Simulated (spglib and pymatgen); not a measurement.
## YH3O3: a form to analyse

An unreduced description of a crystal follows.

```cif
data_H6O6Y2
_chemical_formula_sum 'H6 O6 Y2'
_space_group_name_H-M_alt 'P 1'
_space_group_IT_number 1
_cell_length_a 7.28769
_cell_length_b 6.36312
_cell_length_c 6.36312
_cell_angle_alpha 120.000
_cell_angle_beta 64.115
_cell_angle_gamma 150.825
loop_
_space_group_symop_operation_xyz
  'x, y, z'
loop_
_atom_site_label
_atom_site_type_symbol
_atom_site_fract_x
_atom_site_fract_y
_atom_site_fract_z
_atom_site_occupancy
H1 H 0.56167 0.15574 0.49615 1
H2 H 0.56167 0.57450 0.49784 1
H3 H 0.06167 0.21296 0.77645 1
H4 H 0.06167 0.79420 0.77476 1
H5 H 0.06167 0.79589 0.35769 1
H6 H 0.56167 0.57281 0.91491 1
O1 O 0.56167 0.74567 0.03316 1
O2 O 0.56167 0.51989 0.32498 1
O3 O 0.06167 0.62303 0.23944 1
O4 O 0.06167 0.33121 0.72184 1
O5 O 0.56167 0.03749 0.55076 1
O6 O 0.06167 0.84881 0.94762 1
Y1 Y 0.56167 0.10101 0.96963 1
Y2 Y 0.06167 0.26768 0.30297 1
```

**Question.** Determine the space group and list the independent atoms.

**Answer.** Hexagonal, point group 6/m, Pearson symbol hP14; the primitive cell holds 14 atoms. Sites, in one of the equivalent choices of origin:

Space group P6₃/m (No. 176); a = b = 6.3631 Å, c = 3.5526 Å, α = β = 90.00°, γ = 120.00°

```json
[
 {"atom": "Y", "site": "2c", "symmetry": "-6..", "x": "0.3333", "y": "0.6667", "z": "0.2500"},
 {"atom": "H", "site": "6h", "symmetry": "m..", "x": "0.2786", "y": "0.1385", "z": "0.2500"},
 {"atom": "O", "site": "6h", "symmetry": "m..", "x": "0.3969", "y": "0.3113", "z": "0.2500"}
]
```

The structure is the DFT-relaxed one (GGA, GGA+U or r2SCAN) of Materials Project entry mp-24076. Analysis: spglib and pymatgen, 0.01 Å.
